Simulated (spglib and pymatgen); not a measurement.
# CdPd₃ in Pm-3m

```cif
data_CdPd3
_chemical_formula_sum 'Cd1 Pd3'
_space_group_name_H-M_alt 'Pm-3m'
_space_group_IT_number 221
_space_group_name_Hall '-P 4 2 3'
_cell_length_a 3.99697
_cell_length_b 3.99697
_cell_length_c 3.99697
_cell_angle_alpha 90.000
_cell_angle_beta 90.000
_cell_angle_gamma 90.000
loop_
_atom_site_label
_atom_site_type_symbol
_atom_site_symmetry_multiplicity
_atom_site_Wyckoff_symbol
_atom_site_fract_x
_atom_site_fract_y
_atom_site_fract_z
_atom_site_occupancy
Cd1 Cd 1 a 0.00000 0.00000 0.00000 1
Pd1 Pd 3 c 0.00000 0.50000 0.50000 1
```

Problem. Describe the stacking of atomic layers parallel to (110) and the surface mesh of an ideal cut.

Solution. Surface mesh 3.997 Å × 5.653 Å, angle 90.0°, area 22.59 Å². The stacking repeats (up to a lateral shift) every 2.826 Å. Layers (atoms within 0.1 Å grouped), per mesh:

```json
[
 {"layer": "1", "height (Å)": "0.00", "atoms": "Pd2", "gap to next (Å)": "1.41"},
 {"layer": "2", "height (Å)": "1.41", "atoms": "Cd Pd", "gap to next (Å)": "1.41"}
]
```

The structure is the DFT-relaxed one (GGA, GGA+U or r2SCAN) of Materials Project entry mp-1183655. By spglib and pymatgen, symprec 0.01 Å.
